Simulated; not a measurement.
C₃H₁₀BNOS (SMILES COB(S)N(C)C), singlet, geometry from GFN2-xTB, with bond 14-12 at 2.4 times its length; SC-NEVPT2/STO-3G, CASSCF(2,3).

The input:
Input for the program:
```yaml
crystal:
  periodic: [false, false, false]
  atoms:
    - {symbol: B, position_ang: [0.15253116, 0.28286339, -0.11948496]}
    - {symbol: N, position_ang: [-0.48472610, -0.76235023, 0.56996555]}
    - {symbol: C, position_ang: [-1.34157790, -0.53470671, 1.71737830]}
    - {symbol: C, position_ang: [-0.39610119, -2.17756179, 0.27379516]}
    - {symbol: H, position_ang: [-2.33660921, -0.94829452, 1.52750707]}
    - {symbol: H, position_ang: [-0.92597175, -1.02278571, 2.60425725]}
    - {symbol: H, position_ang: [-1.43677773, 0.52857169, 1.91667150]}
    - {symbol: H, position_ang: [-0.12951445, -2.72456744, 1.18374094]}
    - {symbol: H, position_ang: [-1.36070958, -2.55803923, -0.08102411]}
    - {symbol: H, position_ang: [0.36025389, -2.37586180, -0.47620717]}
    - {symbol: O, position_ang: [0.88625702, 0.28353165, -1.25919640]}
    - {symbol: C, position_ang: [1.15243378, -0.73033526, -2.19116736]}
    - {symbol: H, position_ang: [0.24419387, -1.27031442, -2.47151563]}
    - {symbol: H, position_ang: [2.13776453, 0.43923533, -4.32048840]}
    - {symbol: H, position_ang: [1.89579509, -1.43491885, -1.80492136]}
    - {symbol: S, position_ang: [0.02714024, 1.98789527, 0.55994834]}
    - {symbol: H, position_ang: [0.74395053, 2.55240432, -0.39809714]}
basis:
  gaussian:
    orbitals: STO-3G
magnetization: {spin_polarized: false}
correlation: {method: sc_nevpt2, electrons: all, active_space: {window: {electrons: 2, orbitals: 3}}}
```

The log (banner, timings and long lists left out):

```
Functional definition: HF
663 factors; integrals over basis functions are off by at most 3.8e-5 eV
mean field evaluation 1: about -18032.1528 eV, gradient 3.3e1 eV
mean field evaluation 2: about -18032.5087 eV, gradient 3.3e1 eV
mean field evaluation 4: about -18039.3873 eV, gradient 5.5e0 eV
mean field evaluation 8: about -18039.5336 eV, gradient 5.3e-4 eV
mean field -18039.53362881 eV, -662.9406332236 hartree, gradient 1.1e-6 eV, S^2 0.000000; 0 other end points of the search recorded, 0 dependent functions left out; unrestricted orbitals would lower it
reference -18039.53362881 eV, -662.9406332236 hartree; 32, 32 occupied and 17, 17 virtual orbitals, 663 factors
state -18044.43657751 eV, -663.1208132651 hartree
state -18044.43657751 eV, -663.1208132651 hartree; corrected -18052.49625593 eV, -663.4170009839 hartree
WARN: 1 active orbitals are nearly empty or full. The corrections depend on them more than the energy does, and are more stable in an active space without them
Total energy: -18052.49625593 eV, -663.4170009839 hartree
```
